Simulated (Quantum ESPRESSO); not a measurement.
**Quantum ESPRESSO run on BN (P3m1, 4 atoms in the cell): self-consistent single point**

Level of theory: PBE, PseudoDojo standard norm-conserving (PBE) pseudopotentials (plane waves; Quantum ESPRESSO).

Input:

```fortran
&CONTROL
   calculation = 'scf'
   outdir = './work'
   pseudo_dir = './'
   tprnfor = .true.
   tstress = .true.
/
&SYSTEM
   ibrav = 4
   celldm(1) = 4.70821487
   celldm(3) = 2.6597443923
   nat = 4
   ntyp = 2
   ecutwfc = 85
   occupations = 'smearing'
   smearing = 'fd'
   degauss = 0.000734986
/
&ELECTRONS
   conv_thr = 1.0d-10
   mixing_beta = 0.4
/
ATOMIC_SPECIES
B     10.8100  B.upf
N     14.0070  N.upf
ATOMIC_POSITIONS {angstrom}
B     0.00000000    1.43845666    1.70667345
B     1.24574001    0.71922833    4.97002500
N     1.24574001    0.71922833    1.65667500
N     0.00000000    1.43845666    4.97002500
K_POINTS {automatic}
9 9 3  0 0 0
```

Log, with long lists cut:

```
     G-vector sticks info
     --------------------
     sticks:   dense  smooth     PW     G-vecs:    dense   smooth      PW
     Sum         511     511    163                25387    25387    4235

     bravais-lattice index     =            4
     lattice parameter (alat)  =       4.7082  a.u.
     unit-cell volume          =     240.4027 (a.u.)^3
     number of atoms/cell      =            4
     number of atomic types    =            2
     number of electrons       =        16.00
     number of Kohn-Sham states=           12
     kinetic-energy cutoff     =      85.0000  Ry
     charge density cutoff     =     340.0000  Ry
     scf convergence threshold =      1.0E-10
     mixing beta               =       0.4000
     number of iterations used =            8  plain     mixing
     Exchange-correlation= PBE
                           (   1   4   3   4   0   0   0)

     crystal axes: (cart. coord. in units of alat)
               a(1) = (   1.000000   0.000000   0.000000 )
               a(2) = (  -0.500000   0.866025   0.000000 )
               a(3) = (   0.000000   0.000000   2.659744 )

     reciprocal axes: (cart. coord. in units 2 pi/alat)
               b(1) = (  1.000000  0.577350 -0.000000 )
               b(2) = (  0.000000  1.154701  0.000000 )
               b(3) = (  0.000000 -0.000000  0.375976 )

     ./B.upf
     Pseudo is Norm-conserving + core correction, Zval =  3.0
     Using radial grid of 1534 points,  4 beta functions with:

     ./N.upf
     Pseudo is Norm-conserving + core correction, Zval =  5.0
     Using radial grid of 1058 points,  4 beta functions with:

     atomic species   valence    mass     pseudopotential
     B                 3.00    10.81000     B ( 1.00)
     N                 5.00    14.00700     N ( 1.00)

      6 Sym. Ops. (no inversion) found

   Cartesian axes

     site n.     atom                  positions (alat units)
         1        B      tau(   1) = (   0.0000000   0.5773503   0.6850039  )
         2        B      tau(   2) = (   0.5000000   0.2886751   1.9948083  )
         3        N      tau(   3) = (   0.5000000   0.2886751   0.6649361  )
         4        N      tau(   4) = (   0.0000000   0.5773503   1.9948083  )

     number of k points=    31  Fermi-Dirac smearing, width (Ry)=  0.0007
                       cart. coord. in units 2pi/alat
        k(    1) = (   0.0000000   0.0000000   0.0000000), wk =   0.0082305
        k(    2) = (   0.0000000   0.0000000   0.1253253), wk =   0.0164609
        k(    3) = (   0.0000000   0.1283001   0.0000000), wk =   0.0493827
   [... 28 lines left out ...]

     Dense  grid:    25387 G-vectors     FFT dimensions: (  27,  27,  75)

     Initial potential from superposition of free atoms

     starting charge      15.9995, renormalised to      16.0000

     Self-consistent Calculation

     iteration #  1     ecut=    85.00 Ry     beta= 0.40
     Davidson diagonalization with overlap
     ethr =  1.00E-02,  avg # of iterations =  3.6

     total energy              =     -53.52988392 Ry
     estimated scf accuracy    <       0.75289449 Ry

     iteration #  2     ecut=    85.00 Ry     beta= 0.40
     Davidson diagonalization with overlap
     ethr =  4.71E-03,  avg # of iterations =  2.0

     total energy              =     -53.62446926 Ry
     estimated scf accuracy    <       0.05592384 Ry

     iteration #  3     ecut=    85.00 Ry     beta= 0.40
     Davidson diagonalization with overlap
     ethr =  3.50E-04,  avg # of iterations =  4.6

     total energy              =     -53.62566414 Ry
     estimated scf accuracy    <       0.01514825 Ry

   [... 6 blocks of this kind left out ...]

     iteration # 10     ecut=    85.00 Ry     beta= 0.40
     Davidson diagonalization with overlap
     ethr =  3.94E-10,  avg # of iterations =  2.1

     total energy              =     -53.62760820 Ry
     estimated scf accuracy    <          1.4E-09 Ry

     iteration # 11     ecut=    85.00 Ry     beta= 0.40
     Davidson diagonalization with overlap
     ethr =  8.63E-12,  avg # of iterations =  4.1

     End of self-consistent calculation

          k = 0.0000 0.0000 0.0000 (  3121 PWs)   bands (ev):

   -13.0291 -12.7301  -1.4503   0.6867   3.5206   3.5206   3.5676   3.5676
    10.1242  15.2103  16.6104  16.6122

          k = 0.0000 0.0000 0.1253 (  3133 PWs)   bands (ev):

   -12.9585 -12.8078  -1.0000   0.0513   3.5267   3.5267   3.5613   3.5613
    11.3127  13.7710  16.6425  16.7018

   [... 29 blocks of this kind left out ...]

     the Fermi energy is     6.5190 ev

!    total energy              =     -53.62760820 Ry
     estimated scf accuracy    <          6.9E-11 Ry
     smearing contrib. (-TS)   =       0.00000000 Ry
     internal energy E=F+TS    =     -53.62760820 Ry

     The total energy is F=E-TS. E is the sum of the following terms:
     one-electron contribution =     -15.86556285 Ry
     hartree contribution      =      16.42180388 Ry
     xc contribution           =     -17.38746494 Ry
     ewald contribution        =     -36.79638430 Ry

     convergence has been achieved in  11 iterations

     Forces acting on atoms (cartesian axes, Ry/au):

     atom    1 type  1   force =     0.00000000    0.00000000   -0.02638534
     atom    2 type  1   force =     0.00000000    0.00000000    0.00196176
     atom    3 type  2   force =     0.00000000    0.00000000    0.02590756
     atom    4 type  2   force =     0.00000000    0.00000000   -0.00148398

     Total force =     0.037060     Total SCF correction =     0.000001

          total   stress  (Ry/bohr**3)                   (kbar)     P=       67.24
   0.00058805   0.00000000   0.00000000           86.50        0.00        0.00
   0.00000000   0.00058805   0.00000000            0.00       86.50        0.00
   0.00000000   0.00000000   0.00019527            0.00        0.00       28.72

   JOB DONE.
```

The run converged in 11 iterations.

The starting cell has typed, rounded lattice constants, without a prior relaxation at this level. Its lattice was rescaled by up to half a per cent. One atom was moved a little off its site on purpose. With a pressure of about 7 GPa the cell is away from its equilibrium volume at this level.

Cost on one core of a shared machine: roughly 30 s.
